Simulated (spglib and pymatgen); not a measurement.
## La(AsRu)2 structure problem

```cif
data_As4La2Ru4
_chemical_formula_sum 'La2 As4 Ru4'
_space_group_name_H-M_alt 'I4/mmm'
_space_group_IT_number 139
_space_group_name_Hall '-I 4 2'
_cell_length_a 4.18068
_cell_length_b 4.18068
_cell_length_c 10.92777
_cell_angle_alpha 90.000
_cell_angle_beta 90.000
_cell_angle_gamma 90.000
loop_
_atom_site_label
_atom_site_type_symbol
_atom_site_symmetry_multiplicity
_atom_site_Wyckoff_symbol
_atom_site_fract_x
_atom_site_fract_y
_atom_site_fract_z
_atom_site_occupancy
La1 La 2 a 0.00000 0.00000 0.00000 1
As1 As 4 e 0.00000 0.00000 0.36231 1
Ru1 Ru 4 d 0.00000 0.50000 0.25000 1
```

Which lines does a powder of this crystal give with Fe Kα radiation (λ = 1.93735 Å)?

Simulated powder pattern, Fe Kα, λ = 1.93735 Å (kinematic, ideal powder, no thermal factors, no anomalous dispersion; the 30 strongest lines at most, above 1 %, up to 2θ = 90°):

| 2θ (°) | I/Imax (%) | hkl |
|---|---|---|
| 20.42 | 17 | (002) |
| 28.73 | 3.1 | (101) |
| 38.26 | 4.7 | (110) |
| 41.31 | 83 | (103) |
| 41.53 | 11 | (004) |
| 43.75 | 100 | (112) |
| 55.21 | 63 | (200) |
| 57.74 | 22 | (114) |
| 59.49 | 3.8 | (202) |
| 60.02 | 15 | (105) |
| 71.23 | 35 | (213) |
| 71.39 | 8.9 | (204) |
| 77.32 | 33 | (116) |
| 81.89 | 21 | (220) |
| 85.52 | 1.4 | (222) |
| 85.97 | 12 | (215) |

Structure: Materials Project mp-569188, relaxed with DFT. By spglib and pymatgen, symprec 0.01 Å.
